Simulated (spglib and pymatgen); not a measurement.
## ErGaCo structure problem

```
CELL_PARAMETERS angstrom
      6.57713     0.00000     0.00000
      0.00000     4.08844     0.00000
      0.00000     0.00000     7.50766
ATOMIC_POSITIONS crystal
  Er 0.52496 0.25000 0.68360
  Er 0.47504 0.75000 0.31640
  Er 0.97504 0.75000 0.18360
  Er 0.02496 0.25000 0.81640
  Ga 0.34711 0.75000 0.93719
  Ga 0.65289 0.25000 0.06281
  Ga 0.15289 0.25000 0.43719
  Ga 0.84711 0.75000 0.56281
  Co 0.22704 0.75000 0.62071
  Co 0.77296 0.25000 0.37929
  Co 0.27296 0.25000 0.12071
  Co 0.72704 0.75000 0.87929
```

Q: Convert this structure to an XYZ file.

A: 
```xyz
12
Lattice="6.5771 0.0000 0.0000 0.0000 4.0884 0.0000 0.0000 0.0000 7.5077" Properties=species:S:1:pos:R:3 pbc="T T T"
Er     3.4527     1.0221     5.1322
Er     3.1244     3.0663     2.3754
Er     6.4130     3.0663     1.3784
Er     0.1642     1.0221     6.1293
Ga     2.2830     3.0663     7.0361
Ga     4.2941     1.0221     0.4716
Ga     1.0056     1.0221     3.2823
Ga     5.5716     3.0663     4.2254
Co     1.4933     3.0663     4.6601
Co     5.0839     1.0221     2.8476
Co     1.7953     1.0221     0.9062
Co     4.7818     3.0663     6.6014
```

Structure: Materials Project mp-11433, relaxed with DFT. (spglib and pymatgen; tolerance 0.01 Å.)
